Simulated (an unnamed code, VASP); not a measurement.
**Cross-check of Sb (Antimony) between VASP and the unnamed code**

Aim: how closely do two programs agree when they are given the same cell, functional and k mesh?

Program: the unnamed code. Level of theory: plane waves, with VASP 6.6.1 beside it; zone-centre phonons at PBE. Results are calculated unless marked as measured.

### 1. Starting point

Symmetry: R-3m, No. 166, trigonal system. The conventional cell has a = 4.378 Å, b = 4.378 Å, c = 11.481 Å, α = 90.00°, β = 90.00°, γ = 120.00°. Sb has 3 Sb at 2.95 Å nearest.

Structure file:

```cif
data_structure
_symmetry_space_group_name_H-M 'R-3m:H'
_symmetry_Int_Tables_number 166
_cell_length_a 4.3784
_cell_length_b 4.3784
_cell_length_c 11.4813
_cell_angle_alpha 90.000
_cell_angle_beta 90.000
_cell_angle_gamma 120.000
_cell_volume 190.61
loop_
_atom_site_label
_atom_site_type_symbol
_atom_site_symmetry_multiplicity
_atom_site_Wyckoff_symbol
_atom_site_fract_x
_atom_site_fract_y
_atom_site_fract_z
_atom_site_occupancy
Sb1 Sb 6 c 0.00000 0.00000 0.76671 1
```

### 2. VASP: zone-centre phonons, PBE

Second derivatives magnify differences that forces hide, and they need a tight electronic threshold.

Lines of VASP's logs that name or quote its potential files are left out.

The input, INCAR:

```
SYSTEM = Sb
PREC = Accurate
ENCUT = 450
EDIFF = 1E-08
NELM = 100
ISMEAR = 1
SIGMA = 0.15
LREAL = .FALSE.
ALGO = Normal
GGA = PE
NBANDS = 11
LORBIT = 11
LWAVE = .FALSE.
LCHARG = .FALSE.
KPAR = 2
IBRION = 8
ISIF = 2
```

The input, POSCAR:

```
Sb
1.0
    2.1891751073      1.2639208375      3.8270845491
   -2.1891751073      1.2639208375      3.8270845491
    0.0000000000     -2.5278416750      3.8270845491
Sb
2
Direct
    0.7667082931      0.7667082931      0.7667082931
    0.2332917069      0.2332917069      0.2332917069
```

The input, KPOINTS:

```
Automatic mesh
0
Gamma
12 12 12
0 0 0
```

PAW data sets: Sb (PBE family, release 64).

Started as:

```bash
mpirun -np 2 vasp_std
```

Numbers of over 12 decimals in the logs are rounded to 6 here.

What it wrote:

```text
[banner, memory and clock lines left out]
running    2 mpi-ranks, on    1 nodes
 distrk:  each k-point on    1 cores,    2 groups
 distr:  one band on    1 cores,    1 groups

 POSCAR found type information on POSCAR Sb
 POSCAR found :  1 types and       2 ions
 LDA part: xc-table for (Slater+PW92), standard interpolation
 POSCAR, INCAR and KPOINTS ok, starting setup
 FFT: planning ... GRIDC
 FFT: planning ... GRID_SOFT
 FFT: planning ... GRID
 WAVECAR not read
 entering main loop
       N       E                     dE             d eps       ncg     rms          rms(c)
DAV:   1     0.326052877427E+02    0.32605E+02   -0.33363E+03  4158   0.635E+02
DAV:   2    -0.650721041571E+01   -0.39112E+02   -0.37989E+02  5564   0.105E+02
DAV:   3    -0.825952036574E+01   -0.17523E+01   -0.17451E+01  5055   0.256E+01
DAV:   4    -0.827484094633E+01   -0.15321E-01   -0.15319E-01  4716   0.288E+00
DAV:   5    -0.827504030622E+01   -0.19936E-03   -0.19936E-03  4803   0.360E-01    0.280E+00
DAV:   6    -0.827442898485E+01    0.61132E-03   -0.27046E-03  4713   0.369E-01    0.168E+00
DAV:   7    -0.827431343679E+01    0.11555E-03   -0.62893E-03  4554   0.554E-01    0.854E-02
DAV:   8    -0.827443041169E+01   -0.11697E-03   -0.22579E-04  4815   0.954E-02    0.275E-02
DAV:   9    -0.827446269510E+01   -0.32283E-04   -0.50039E-05  4542   0.454E-02    0.525E-03
DAV:  10    -0.827446316853E+01   -0.47343E-06   -0.66525E-06  4877   0.141E-02    0.173E-03
DAV:  11    -0.827446318561E+01   -0.17086E-07   -0.55202E-07  4608   0.515E-03    0.110E-03
DAV:  12    -0.827446345613E+01   -0.27052E-06   -0.88957E-08  4683   0.177E-03    0.228E-04
DAV:  13    -0.827446350078E+01   -0.44651E-07   -0.77899E-09  3377   0.553E-04    0.576E-05
DAV:  14    -0.827446349143E+01    0.93522E-08   -0.82300E-10  2343   0.219E-04
   1 F= -.82744635E+01 E0= -.82746207E+01  d E =0.471537E-03
 Linear response reoptimize wavefunctions to high precision
DAV:   1    -0.827446349071E+01    0.72487E-09   -0.10191E-10  2736   0.818E-05
DAV:   2    -0.827446349072E+01   -0.13756E-10   -0.13447E-11  2271   0.327E-05
 Linear response DOF=           2
 Linear response progress:
  Degree of freedom:   1/  2
       N       E                     dE             d eps       ncg     rms          rms(c)
RMM:   1    -0.250235759666E-01   -0.25024E-01    0.26741E-02 38821   0.113E+00
RMM:   2    -0.247762340529E-01    0.24734E-03   -0.14608E-03 30096   0.229E-01    0.441E-02
RMM:   3    -0.247711156188E-01    0.51184E-05   -0.20785E-05 31922   0.396E-02    0.267E-02
RMM:   4    -0.248034341330E-01   -0.32319E-04   -0.47871E-06 31619   0.223E-02    0.245E-03
RMM:   5    -0.248138651646E-01   -0.10431E-04    0.84106E-07 32579   0.376E-03    0.104E-03
RMM:   6    -0.248165602826E-01   -0.26951E-05    0.23878E-08 32271   0.105E-03    0.353E-04
RMM:   7    -0.248160784890E-01    0.48179E-06   -0.11894E-07 32787   0.368E-04    0.655E-05
RMM:   8    -0.248159573911E-01    0.12110E-06   -0.34578E-08 33362   0.841E-05    0.152E-05
RMM:   9    -0.248159633283E-01   -0.59373E-08    0.12004E-08 33404   0.303E-05    0.225E-06
 first order change of Fermi-energy  -0.29024E-04
 force on displaced ion       1 direction 1 :  -2.538   0.000  -0.000
 Linear response progress:
  Degree of freedom:   2/  2
       N       E                     dE             d eps       ncg     rms          rms(c)
RMM:   1    -0.258780525013E-01   -0.25878E-01    0.25144E-02  8190   0.114E+00
RMM:   2    -0.252588186450E-01    0.61923E-03   -0.14308E-03  6456   0.228E-01    0.463E-02
RMM:   3    -0.251288206071E-01    0.13000E-03   -0.49169E-05  6916   0.439E-02    0.283E-02
RMM:   4    -0.250270775986E-01    0.10174E-03   -0.31938E-05  6761   0.280E-02    0.781E-03
RMM:   5    -0.250325518956E-01   -0.54743E-05   -0.75249E-07  7000   0.614E-03    0.283E-03
RMM:   6    -0.250351377567E-01   -0.25859E-05   -0.35549E-08  7043   0.143E-03    0.707E-04
RMM:   7    -0.250347461671E-01    0.39159E-06   -0.12954E-08  7109   0.357E-04    0.246E-04
RMM:   8    -0.250348401907E-01   -0.94024E-07   -0.43606E-09  7105   0.146E-04    0.518E-05
RMM:   9    -0.250348535612E-01   -0.13370E-07   -0.11503E-10  7292   0.341E-05    0.163E-05
RMM:  10    -0.250348723023E-01   -0.18741E-07   -0.25293E-10  7015   0.296E-05    0.592E-06
RMM:  11    -0.250348718888E-01    0.41354E-09   -0.12122E-10  7226   0.567E-06    0.189E-06
 first order change of Fermi-energy  -0.31961E+00
 force on displaced ion       1 direction 3 :   0.000  -0.000  -4.898
 Linear response finished
```

Hardware: 2 MPI ranks of AMD EPYC 7R43 (Zen 3), shared host.

From OUTCAR (step 2):

```text
ion  position               nearest neighbor table
   1  0.767  0.767  0.767-   2 2.95   2 2.95   2 2.95   2 3.42   2 3.42   2 3.42
   2  0.233  0.233  0.233-   1 2.95   1 2.95   1 2.95   1 3.42   1 3.42   1 3.42

  LATTYP: Found a trigonal (rhomboedric) cell.
 ALAT       =     4.5865629484
 COS(alpha) =     0.5443658352

 Subroutine GETGRP returns: Found 12 space group operations
 (whereof 12 operations were pure point group operations)

The static configuration has the point symmetry D_3d.

 Found    189 irreducible k-points:

   k-points           NKPTS =    189   k-points in BZ     NKDIM =    189   number of bands    NBANDS=     11

   dimension x,y,z NGX =    32 NGY =   32 NGZ =   32
   dimension x,y,z NGXF=    64 NGYF=   64 NGZF=   64

   ENCUT  =  450.0 eV  33.07 Ry    5.75 a.u.   7.93  7.93  7.93*2*pi/ulx,y,z

   NELECT =      10.0000    total number of electrons

 k-points in reciprocal lattice and weights: Automatic mesh
   0.00000000  0.00000000  0.00000000       0.001
   0.08333333  0.00000000  0.00000000       0.003
   0.16666667  0.00000000 -0.00000000       0.003
   0.25000000 -0.00000000  0.00000000       0.003
   0.33333333  0.00000000 -0.00000000       0.003
   0.41666667  0.00000000  0.00000000       0.003
   0.50000000 -0.00000000  0.00000000       0.002
   0.08333333  0.08333333  0.00000000       0.003
   0.16666667  0.08333333  0.00000000       0.007
[...]
-0.41666667  0.50000000  0.41666667       0.003
   0.50000000  0.50000000  0.50000000       0.001

 average (electrostatic) potential at core
       1 -86.4455       2 -86.4455

  Total       -0.0035696     -0.0035696     -0.0024851     -0.0000000     -0.0000000      0.0000000
  in kB       -0.0900147     -0.0900147     -0.0626653     -0.0000000     -0.0000000      0.0000000
  external PRESSURE =      -0.0808982 kB  Pullay stress =       0.0000000 kB

  energy-cutoff  :      450.00
  volume of cell :       63.54
      direct lattice vectors                 reciprocal lattice vectors
     2.189175107  1.263920837  3.827084549     0.228396531  0.131864799  0.087098503
    -2.189175107  1.263920837  3.827084549    -0.228396531  0.131864799  0.087098503
     0.000000000 -2.527841675  3.827084549     0.000000000 -0.263729597  0.087098503

 POSITION                                       TOTAL-FORCE (eV/Angst)
 -----------------------------------------------------------------------------------
      0.00000      0.00000      8.80277         0.000000      0.000000      0.001275
      0.00000      0.00000      2.67848         0.000000     -0.000000     -0.001275
 -----------------------------------------------------------------------------------
    total drift:                                0.000000      0.000000     -0.000000

 Eigenvectors and eigenvalues of the dynamical matrix
 ----------------------------------------------------

   1 f  =    4.434650 THz    27.863728 2PiTHz  147.924003 cm-1    18.340231 meV
             X         Y         Z           dx          dy          dz
      0.000000  0.000000  8.802772    -0.000000    0.000000    0.707107
      0.000000  0.000000  2.678481    -0.000000   -0.000000   -0.707107

   2 f  =    3.192129 THz    20.056736 2PiTHz  106.477951 cm-1    13.201578 meV
             X         Y         Z           dx          dy          dz
      0.000000  0.000000  8.802772    -0.707107   -0.000006    0.000000
      0.000000  0.000000  2.678481     0.707107    0.000006   -0.000000

   3 f  =    3.192129 THz    20.056736 2PiTHz  106.477951 cm-1    13.201578 meV
             X         Y         Z           dx          dy          dz
      0.000000  0.000000  8.802772    -0.000006    0.707107   -0.000000
      0.000000  0.000000  2.678481     0.000006   -0.707107    0.000000

   4 f  =    0.000000 THz     0.000000 2PiTHz    0.000001 cm-1     0.000000 meV
             X         Y         Z           dx          dy          dz
      0.000000  0.000000  8.802772     0.500782   -0.478310    0.142956
      0.000000  0.000000  2.678481     0.500782   -0.478310    0.142956

   5 f  =    0.000000 THz     0.000000 2PiTHz    0.000001 cm-1     0.000000 meV
             X         Y         Z           dx          dy          dz
      0.000000  0.000000  8.802772     0.488226    0.426991   -0.281628
      0.000000  0.000000  2.678481     0.488226    0.426991   -0.281628

   6 f/i=    0.000000 THz     0.000000 2PiTHz    0.000000 cm-1     0.000000 meV
             X         Y         Z           dx          dy          dz
      0.000000  0.000000  8.802772     0.104177    0.298157    0.632653
      0.000000  0.000000  2.678481     0.104177    0.298157    0.632653

 ELASTIC MODULI CONTR FROM IONIC RELAXATION (kBar)
 Direction    XX          YY          ZZ          XY          YZ          ZX
 --------------------------------------------------------------------------------
 XX        -101.2655    -51.0976   -136.1812      0.0000     76.7549     -0.0000
 YY         -51.0976   -101.2655   -136.1812     -0.0000    -76.7549      0.0000
 ZZ        -136.1812   -136.1812   -243.4359      0.0000      0.0000     -0.0000
 XY           0.0000     -0.0000      0.0000    -25.0840     -0.0000     74.1368
 YZ          76.7549    -76.7549      0.0000     -0.0000   -234.8636      0.0000
 ZX          -0.0000      0.0000     -0.0000     74.1368      0.0000   -219.1148
 --------------------------------------------------------------------------------
```

Energies printed during the response cycles are not total energies of the cell.

### 3. The unnamed code: zone-centre phonons, PBE

The unnamed code runs on its default PAW (the set named soft_2) files.

The same cell, functional, mesh and smearing now go to the unnamed code, which takes its cutoff from its data sets.

The input, input.yaml:

```yaml
crystal:
  lattice:
    - [2.1891751073, 1.2639208375, 3.8270845491]
    - [-2.1891751073, 1.2639208375, 3.8270845491]
    - [0.0, -2.527841675, 3.8270845491]
  atoms:
    - { symbol: Sb, position: [0.7667082931, 0.7667082931, 0.7667082931] }
    - { symbol: Sb, position: [0.2332917069, 0.2332917069, 0.2332917069] }
hamiltonian:
  xc: pbe
  pseudopotentials: { kind: paw }
kpoints:
  mp_grid: { grid: [12, 12, 12] }
scf:
  occupations: { method: methfessel_paxton, width: 0.15 }
phonons:
  method: dfpt
  qpoints: [[0, 0, 0]]
```

Started as:

```bash
dft run input.yaml --threads 4 --pin off --max-ram 9216MiB --backend cpu --events-out ev --progress --plain --runs-dir out
```

What it wrote:

```text
Engine: dft, aarch64-unknown-linux-gnu
Pseudopotentials: kind: paw
Pseudopotential: Sb, paw, valence charge 15, recommended cutoff 420 eV (normal), Sb.paw
Functional definition: PBE
  parameter kappa = 0.804
  parameter beta = 0.066725
  exchange = pbe_x(kappa = kappa, mu = beta*pi^2/3)
  correlation = pbe_c(beta = beta)
Crystal: 2 atoms, lattice volume = 63.536 Å³
Basis set: ecut = 420 eV, 1267 PW (Γ), exchange–correlation on 64×64×64 points (8 copies of the dense FFT grid, shifted against one another)
Bands: 19, of which v1, the nominal top of the filled ones, is band 15 counted from 1 (14 counted from 0)
Symmetry: 12 space group operations
k-points: 476 of 1728 (irreducible under 2 space group operations, time reversal used)
Non-local potential: Sb, projectors of the file, l = 0: 2, l = 1: 2, l = 2: 2, l = 3: 2
PAW form: soft (Blöchl's): semilocal exchange-correlation on the pseudo side does not see the compensation charge
PAW one-centre angular grid: Sb, 590 points (default); XC on 64 Gauss nodes
Initial density: superposition of atomic densities (neutral atoms: chi_scale 0, normalization atom), corrected by the library's trained network
Initial wavefunctions: pseudopotential atomic-orbital guess
Functional: x = pbe(κ = 0.804, μ = 0.219515), c = pbe(β = 0.066725)
SCF iter   1: F=—  HF=-12968.979580 eV  |F-HF|=—  |Δ(HF+E_count)|=         —  Δρ=1.74e-3  dr2=2.02e-3  ethr=1.77e-3  ⟨swp⟩=5.8  Hψ=44765  notcnv=0
preconditioner: auto → Kerker (q_TF=auto, 2.408 Å⁻¹)  [metal: Δε(μ)=0.083 eV  Ē_g=8.425 eV  σ=0.150 eV  W_gap=0.43  n_scr=14 (ndim 8)  ℏωp=14.7 eV  f_vac=0.004  D(μ)=0.11/eV (n_scr^D=0)]
SCF iter   2: F=—  HF=-12968.977980 eV  |F-HF|=—  |Δ(HF+E_count)|=   1.60e-3  S|Δr|=    0.00e0  Δρ=9.66e-4  dr2=5.00e-4  ethr=6.74e-6  ⟨swp⟩=2.7  Hψ=20363  notcnv=0
SCF iter   3: F=—  HF=-12968.978097 eV  |F-HF|=—  |Δ(HF+E_count)|=   1.17e-4  S|Δr|=    0.00e0  Δρ=3.27e-4  dr2=6.00e-5  ethr=1.67e-6  ⟨swp⟩=3.0  Hψ=16233  notcnv=0
SCF iter   4: F=—  HF=-12968.978107 eV  |F-HF|=—  |Δ(HF+E_count)|=   1.03e-5  S|Δr|=    0.00e0  Δρ=1.14e-4  dr2=9.79e-6  ethr=2.00e-7  ⟨swp⟩=3.0  Hψ=16188  notcnv=0
SCF iter   5: F=—  HF=-12968.978111 eV  |F-HF|=—  |Δ(HF+E_count)|=   3.58e-6  S|Δr|=    0.00e0  Δρ=2.98e-5  dr2=1.19e-6  ethr=3.26e-8  ⟨swp⟩=3.0  Hψ=16242  notcnv=0
SCF iter   6: F=—  HF=-12968.978112 eV  |F-HF|=—  |Δ(HF+E_count)|=   8.64e-7  S|Δr|=    0.00e0  Δρ=1.24e-5  dr2=1.08e-7  ethr=3.98e-9  ⟨swp⟩=2.0  Hψ=11434  notcnv=0
SCF iter   7: F=—  HF=-12968.978112 eV  |F-HF|=—  |Δ(HF+E_count)|=   3.95e-8  S|Δr|=    0.00e0  Δρ=2.97e-6  dr2=6.50e-9  ethr=3.61e-10  ⟨swp⟩=2.3  Hψ=16221  notcnv=0
SCF iter   8: F=—  HF=-12968.978112 eV  |F-HF|=—  |Δ(HF+E_count)|=   3.22e-9  S|Δr|=    0.00e0  Δρ=8.03e-7  dr2=8.57e-10  ethr=2.17e-11  ⟨swp⟩=3.0  Hψ=16420  notcnv=0
SCF iter   9: F=—  HF=-12968.978112 eV  |F-HF|=—  |Δ(HF+E_count)|=  3.20e-10  S|Δr|=    0.00e0  Δρ=3.10e-7  dr2=1.02e-10  ethr=2.86e-12  ⟨swp⟩=2.0  Hψ=11428  notcnv=0
SCF iter  10: F=-12968.978112 eV  HF=-12968.978112 eV  |F-HF|=0.00e0  |Δ(HF+E_count)|=  6.55e-11  S|Δr|=    0.00e0  Δρ=7.75e-8  dr2=4.73e-12  ethr=1.00e-12  ⟨swp⟩=5.1  Hψ=39571  notcnv=0
SCF 1 converged in 10 iterations: F = -12968.978112 eV  dr2 = 4.73e-12
  greatest PAW one-centre occupation: 0.996 electrons in one spin orbital (limit 2), on the Sb atom at site 1 (counted from 0), in its partial waves of l = 2
DFPT response loops at Γ: preconditioner auto → Kerker (q_TF=auto, 2.408 Å⁻¹) (partly filled bands, converged f_vac=0.004); β = 1.00, the filter's whole step (`scf.mixing.beta` (0.50) is not read by the response loops under this deck's `scf.mixing.preconditioner`; to damp them name `kerker` or `kerker_dos`, under which they read `scf.mixing.beta`, and type it under 1.00, their step now; both keys bind the ground state too); Broyden in place of MSR1
SCF converged after 10 iterations
Stability not checked: this state was not tested for a lower state beside it, because cold or Methfessel-Paxton smearing, or corrected tetrahedra, fill the levels in a way that the test cannot read (fill_not_monotonic; see scf.lower_state_search)
Free energy (F): -12968.978112 eV
Harris-Foulkes:  -12968.978112 eV  (|F-HF|=0.00e0)
Internal energy: -12968.978516 eV  (E = F + TS)
E sigma→0 (E₀):  -12968.978213 eV
Entropy (-TS):   0.000404 eV (0.202 meV/atom)
Fermi energy:    9.276303 eV
--- Per-component energies (eV) ---
  E_band       = -358.258419
  E_kinetic    = 412.714329
  E_local      = -3272.110382  (includes V_loc(G=0)·N_el)
  E_nonlocal   = 723.993495
  E_hartree    = 1478.518788
  E_xc         = -276.363296
  E_vxc        = -191.763642  (∫ρ·V_xc dr)
  E_paw        = -9150.272468  (= ΣΔE_a)
  E_vpaw       = -988.129774  (= ΣTr[D̂ρ^β])
  E_aug_tail   = -0.000003  (compensation charges beyond the density's cutoff)
  E_ewald      = -2885.458978
  E_smearing   = 0.000404  (= −TS)
  E_closure    = -0.000000  (closes the sum)
  Σ components = -12968.978112   (vs F -12968.978112, Δ=0.00e0)
--- Band table (eV; the first three rows and the last of 476) ---
  k-point 0: bands = [... 11 lower, 4.2648, 7.3876, 7.6341, 7.6341, 11.3669, 11.9410, 11.9410, 14.5308]
  k-point 1: bands = [... 11 lower, 3.9752, 7.4187, 7.6161, 7.7205, 11.3357, 11.7309, 11.7692, 14.1847]
  k-point 2: bands = [... 11 lower, 3.2610, 7.4276, 7.5732, 7.9615, 11.0684, 11.2635, 11.3262, 13.9813]
  k-point 475: bands = [... 11 lower, 0.5678, 8.0959, 8.0959, 8.8055, 9.5355, 9.5355, 10.3559, 16.2469]
--- Phonons (Γ-DFPT): 2 representative perturbations + reference, on 476 of 1728 k-points (Σ response iterations 6) ---
  k mesh reduced under 2 symmetry operations, with k and −k counted as one. Each operation leaves every solved perturbation unchanged. A smaller set is not used because it would not reduce the number of displacements times k-points to solve
  ASR residual: 2.926e-5 → 0.000e0 eV/Å²; symmetrization residual: 7.579e-5 eV/Å²
  ASR residual per site (eV/Å²): 2.93e-5 2.93e-5
  Γ frequencies (cm⁻¹): 0.00 0.00 0.00 104.67 104.67 146.28
  non-analytic LO–TO correction: not included (Born effective charges unavailable; polar crystals: no LO–TO splitting at Γ)
--- Phonons (arbitrary-q DFPT): 1 explicit q-point ---
  q = [0, 0, 0] (of the zone-centre solve; hermiticity 1.37e-5, symmetrization 9.53e-6): 0.00 0.00 0.00 104.67 104.67 146.28
  sum rule: each row above includes the acoustic sum rule's correction from the zone centre's row sums; it moved no ω² by more than (0.26 cm⁻¹)²
```

It took 45 s on 4 threads of Arm Neoverse V1, shared host; peak memory 1.9 GiB.

### 4. Comparison

Known differences besides the PAW data sets themselves: the data sets hold 30 valence electrons in the unnamed code (default PAW (the set named soft_2) files) and 10 in VASP; the cutoff is 420 eV in the unnamed code and 450 eV in VASP; VASP leaves aspherical gradient terms in its spheres out (LASPH is not set), the unnamed code keeps them. Total energies have different zeros and are not compared.

The two programs side by side:

| quantity | unnamed code | VASP | difference |
| --- | --- | --- | --- |
| mode 4 to 5 (cm⁻¹) | 104.7 | 106.5 | -1.70 % |
| mode 6 (cm⁻¹) | 146.3 | 147.9 | -1.11 % |

### 5. Looking for the cause

An all-electron run, which needs no data sets, serves as referee.

| run | difference in mode 4 to 5 (%) |
| --- | --- |
| as above | -1.7 |
| unnamed code's all-electron LAPW method | -1.7 |

The further unnamed-code run took 2.8 min on 4 threads of Arm Neoverse V1, shared host.

### 6. Summary of results

```
difference in mode 4 to 5 (zone-centre phonons, PBE) : -1.7 %
```

What this shows: The difference in mode 4 to 5 is -1.7 % (zone-centre phonons, PBE), within the 3 % picked in this series as the mark of a large difference. For zone-centre phonons, PBE: no further run halves the difference in mode 4 to 5; only the unnamed code's side was varied. The all-electron run, which needs no data set, lies 1.7 % from VASP and 0.028 % from the unnamed code's PAW result, so it sides with the unnamed code. Differences of this kind measure data sets and numerical settings, not the functional's error against experiment.

[Lines on the potential files, build, host, timing and source positions are cut from VASP's logs without a mark.]

[Logs are printed without paths, hosts, clocks, repeated set-up lines and the standing remarks that a program may print on its own settings, such as how far it seeks lower states.]

[Hosts, paths, dates, database ids (printed as entryN), source tags and the programs' standing remarks are cut or masked in the printed files.]
